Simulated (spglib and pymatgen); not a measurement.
Space group Fm-3m (No. 225); a = 11.3996 Å, b = 11.3996 Å, c = 11.3996 Å, α = 90.00°, β = 90.00°, γ = 90.00°

| atom | site | symmetry | x | y | z |
|---|---|---|---|---|---|
| Cs | 8c | -43m | 0.2500 | 0.2500 | 0.2500 |
| Li | 4b | m-3m | 0.5000 | 0.5000 | 0.5000 |
| Pr | 4a | m-3m | 0.0000 | 0.0000 | 0.0000 |
| Br | 24e | 4m.m | 0.0000 | 0.0000 | 0.2554 |

Q: Describe the stacking of atomic layers parallel to (111) and the surface mesh of an ideal cut.

A: Surface mesh 8.061 Å × 8.061 Å, angle 120.0°, area 56.27 Å². The stacking repeats (up to a lateral shift) every 6.582 Å. Layers (atoms within 0.1 Å grouped), per mesh:

```
layer  height (Å)   atoms  formal charge  gap to next (Å)
-----  ----------  ------  -------------  ---------------
1            0.03  Cs Br3             -2             1.62
2            1.65      Li             +1             1.62
3            3.26  Br3 Cs             -2             1.67
4            4.94      Pr             +3             1.67
```

With formal charges Cs +1, Li +1, Pr +3, Br -1: every repeat unit of whole layers carries a dipole, Tasker type III (polar); the ideal cut needs charge compensation.

Coordinates from mp-1111839 of the Materials Project (computed, not measured). Analysis: spglib and pymatgen, 0.01 Å.
